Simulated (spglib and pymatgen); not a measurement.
**LiV(SiO₃)₂: a form to analyse**

```cif
data_Li4O24Si8V4
_chemical_formula_sum 'Li4 V4 Si8 O24'
_space_group_name_H-M_alt 'C2/c'
_space_group_IT_number 15
_space_group_name_Hall '-C 2yc'
_cell_length_a 9.62822
_cell_length_b 8.59261
_cell_length_c 5.31849
_cell_angle_alpha 90.000
_cell_angle_beta 109.931
_cell_angle_gamma 90.000
loop_
_atom_site_label
_atom_site_type_symbol
_atom_site_symmetry_multiplicity
_atom_site_Wyckoff_symbol
_atom_site_fract_x
_atom_site_fract_y
_atom_site_fract_z
_atom_site_occupancy
Li1 Li 4 e 0.00000 0.74139 0.25000 1
V1 V 4 e 0.00000 0.09539 0.25000 1
Si1 Si 8 f 0.20291 0.40977 0.22748 1
O1 O 8 f 0.11684 0.08628 0.65785 1
O2 O 8 f 0.35543 0.00386 0.06297 1
O3 O 8 f 0.12975 0.24098 0.16925 1
```

Q: Compute the powder pattern for Cu Kα1 radiation (λ = 1.54056 Å).

A: Simulated powder pattern, Cu Kα1, λ = 1.54056 Å (kinematic, ideal powder, no thermal factors, no anomalous dispersion; the 30 strongest lines at most, above 1 %, up to 2θ = 90°):

| 2θ (°) | d (Å) | I/Imax (%) | hkl |
|---|---|---|---|
| 14.20 | 6.232 | 46 | (110) |
| 19.97 | 4.442 | 24 | (-1 1 1) |
| 20.66 | 4.296 | 34 | (020) |
| 25.30 | 3.518 | 37 | (111) |
| 27.35 | 3.259 | 7.6 | (021) |
| 30.00 | 2.977 | 100 | (-2 2 1) |
| 31.40 | 2.847 | 63 | (310) |
| 32.77 | 2.731 | 8.0 | (130) |
| 35.78 | 2.508 | 10 | (-1 3 1) |
| 35.89 | 2.500 | 36 | (002) |
| 37.39 | 2.403 | 21 | (221) |
| 41.94 | 2.152 | 18 | (112) |
| 43.02 | 2.101 | 17 | (-3 3 1) |
| 43.83 | 2.064 | 6.7 | (-4 0 2) |
| 47.69 | 1.906 | 18 | (-2 4 1) |
| 48.41 | 1.879 | 6.8 | (-5 1 1) |
| 54.29 | 1.688 | 6.4 | (150) |
| 56.09 | 1.638 | 19 | (-2 2 3) |
| 56.19 | 1.636 | 10 | (312) |
| 56.43 | 1.629 | 8.0 | (042) |
| 57.64 | 1.598 | 21 | (-5 3 1)+(-4 4 1) |
| 59.26 | 1.558 | 7.3 | (440) |
| 62.14 | 1.493 | 7.2 | (-1 3 3) |
| 65.08 | 1.432 | 7.0 | (060) |
| 67.34 | 1.389 | 5.9 | (-3 5 2) |
| 68.60 | 1.367 | 7.4 | (-2 4 3) |
| 69.12 | 1.358 | 17 | (531) |
| 70.45 | 1.335 | 11 | (-7 1 2) |
| 76.61 | 1.243 | 10 | (062) |
| 80.17 | 1.196 | 6.4 | (352) |

The structure is the DFT-relaxed one (GGA, GGA+U or r2SCAN) of Materials Project entry mp-19043. Worked out with spglib and pymatgen to 0.01 Å.
